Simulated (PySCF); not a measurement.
Gas-phase reaction: 3 SiCl₂ + Si₃O₃ ⇌ 6 SiCl + 3 O

Energies from PySCF, thermal terms from the rigid-rotor harmonic-oscillator model, ideal gas at 1 bar. † marks an energy on the PBE0/def2-TZVP geometry and frequencies; other levels use their own. 6-31G* has spherical d functions here. Open shells (unrestricted): SiCl (multiplicity 2, electronic degeneracy 4), O (multiplicity 3, electronic degeneracy 9); the rest are closed-shell singlets. Spin-orbit splitting is ignored; it lowers the true energy and changes the entropy of SiCl, O. B3LYP is the form with VWN-RPA correlation. Si₃O₃: computed as isolated molecules; such fragments, hydroxides, amides, oligomers or adducts are transient or little studied in the gas. The harmonic model lacks anharmonicity and excited electronic states, which grow with temperature; levels with a mode under 35 cm⁻¹ are left out. Soft modes under 120 cm⁻¹ make the harmonic entropy rough for Si₃O₃.

ΔH° and ΔS° at 298 K: B3LYP/6-31G* 2685 kJ, 741 J/K; BLYP/def2-TZVP† 2794 kJ, 741 J/K; HF/def2-TZVP† 1942 kJ, 741 J/K.

**Question.** With the heat capacities included, give log10 K (1 bar) at 800, 1400, 1600, 1800, 2500 K from B3LYP/6-31G*, BLYP/def2-TZVP†, HF/def2-TZVP†.

**Answer.** 
```csv
T (K),B3LYP/6-31G*,BLYP/def2-TZVP†,HF/def2-TZVP†
800,-136.5,-143.6,-88.0
1400,-61.5,-65.6,-33.8
1600,-49.0,-52.6,-24.8
1800,-39.4,-42.5,-17.8
2500,-17.7,-20.0,-2.2
```
